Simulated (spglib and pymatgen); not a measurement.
## Sm(BO2)3 in C2/c

```cif
data_B12O24Sm4
_chemical_formula_sum 'Sm4 B12 O24'
_space_group_name_H-M_alt 'C2/c'
_space_group_IT_number 15
_space_group_name_Hall '-C 2yc'
_cell_length_a 9.71130
_cell_length_b 8.05535
_cell_length_c 6.27145
_cell_angle_alpha 90.000
_cell_angle_beta 126.225
_cell_angle_gamma 90.000
loop_
_space_group_symop_operation_xyz
  'x, y, z'
  '-x, -y, -z'
  '-x, y, -z+1/2'
  'x, -y, z+1/2'
  'x+1/2, y+1/2, z'
  '-x+1/2, -y+1/2, -z'
  '-x+1/2, y+1/2, -z+1/2'
  'x+1/2, -y+1/2, z+1/2'
loop_
_atom_site_label
_atom_site_type_symbol
_atom_site_symmetry_multiplicity
_atom_site_Wyckoff_symbol
_atom_site_fract_x
_atom_site_fract_y
_atom_site_fract_z
_atom_site_occupancy
Sm1 Sm 4 e 0.00000 0.19963 0.75000 1
B1 B 8 f 0.27509 0.06503 0.41295 1
B2 B 4 e 0.00000 0.22049 0.25000 1
O1 O 8 f 0.10519 0.11041 0.20917 1
O2 O 8 f 0.10157 0.31298 0.49462 1
O3 O 8 f 0.20018 0.40882 0.00426 1
```

Problem. Decompose the zone-centre vibrations into irreducible representations and say which are IR or Raman active.

Solution. Point group 2/m, 20 atoms in the primitive cell, 60 modes. Γ = 14Ag + 16Bg + 14Au + 16Bu. Acoustic: Au + 2Bu. IR active: 13Au + 14Bu. Raman active: 14Ag + 16Bg. Silent: none. (Labels as in phonopy's character tables, standard setting.)

Problem. Which tensor components does the point group allow?

Solution. 
```
Quantity                                                                                                    Result
------------------------  ----------------------------------------------------------------------------------------
Point group                                                                                                    2/m
Centre of inversion                                                                                            yes
Chiral (Sohncke) group                                                                                          no
Spontaneous polarisation                                                                                 forbidden
Dielectric tensor                                                       4 independent; non-zero ε11, ε22, ε33, ε13
Piezoelectric tensor                                                                                      all zero
Elastic tensor            13 independent; non-zero C11, C12, C13, C15, C22, C23, C25, C33, C35, C44, C46, C55, C66
```

(Cartesian frame: b along y, a along x; Voigt indices.)

The structure is the DFT-relaxed one (GGA, GGA+U or r2SCAN) of Materials Project entry mp-11709. By spglib and pymatgen, symprec 0.01 Å.
